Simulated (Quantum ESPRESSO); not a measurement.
```
CELL_PARAMETERS angstrom
      0.00000     5.22680     5.22680
      5.22680     0.00000     5.22680
      5.22680     5.22680     0.00000
ATOMIC_POSITIONS crystal
  Rb 0.75000 0.75000 0.75000
  Rb 0.25000 0.25000 0.25000
  Li 0.50000 0.50000 0.50000
  Tl 0.00000 0.00000 0.00000
  Cl 0.74907 0.25093 0.25093
  Cl 0.25093 0.74907 0.74907
  Cl 0.25093 0.74907 0.25093
  Cl 0.74907 0.25093 0.74907
  Cl 0.25093 0.25093 0.74907
  Cl 0.74907 0.74907 0.25093
```
The cell comes from the Materials Project (a computed structure). It is Rb2LiTlCl6 in Fm-3m; whether this form has been observed was not checked. Stability against distortions was not tested.

A lattice sum over point charges, one formal value an element (Rb +1, Li +1, Tl +3, Cl -1), with no Sternheimer factor, costs far less than a self-consistent run. Taken along the main axis of each site's self-consistent tensor, it gives:

| site | V along that axis, point charges (a.u.) |
|---|---|
| Cl (atoms 5, 6, 7, 8, 9, 10) | 0.044 |

Task: How do the values of a PBE PAW density (pw.x of a modified build of Quantum ESPRESSO, JTH datasets) with the all-electron reconstruction of Petrilli and co-workers compare?

Result: 
| site | Vzz, PAW (a.u.) | PAW over point charges |
|---|---|---|
| Cl | 1.536 | 35 |
  Cores are frozen. Against all-electron runs on small test molecules, this scheme's |Vzz| missed by −3 to −9 % on Cl.
